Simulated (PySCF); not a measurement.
Gas-phase reaction: BF2 + CH3 + CH3F ⇌ BH2F + 2 CH2F

Method: PySCF energies (xtb for GFN2) plus ideal-gas RRHO corrections (1 bar). † marks an energy on the PBE0/def2-TZVP geometry and frequencies; other levels use their own. MP2 freezes the core. Open shells (unrestricted): BF2 (multiplicity 2), CH3 (multiplicity 2), CH2F (multiplicity 2); the rest are closed-shell singlets. GFN2 has no spin-polarisation term. BH2F, CH2F: computed as isolated molecules; such fragments, hydroxides, amides, oligomers or adducts are transient or little studied in the gas. MP2 isn't extrapolated to the basis-set limit.

```tsv
level	ΔH°(298 K), kJ
GFN2-xTB	___
HF/def2-TZVP†	___
M06-2X/def2-TZVP†	220
MP2/def2-SVP†	229
MP2/def2-TZVPP†	___
PBE/def2-SVP	202
PBE0/def2-SVP†	___
PBE0/def2-TZVP	209
ωB97M-V/def2-TZVP†	204
```

Q: Some entries are withheld; supply them.

A: 
- GFN2-xTB, ΔH°(298 K), kJ: 94
- HF/def2-TZVP†, ΔH°(298 K), kJ: 207
- MP2/def2-TZVPP†, ΔH°(298 K), kJ: 232
- PBE0/def2-SVP†, ΔH°(298 K), kJ: 204
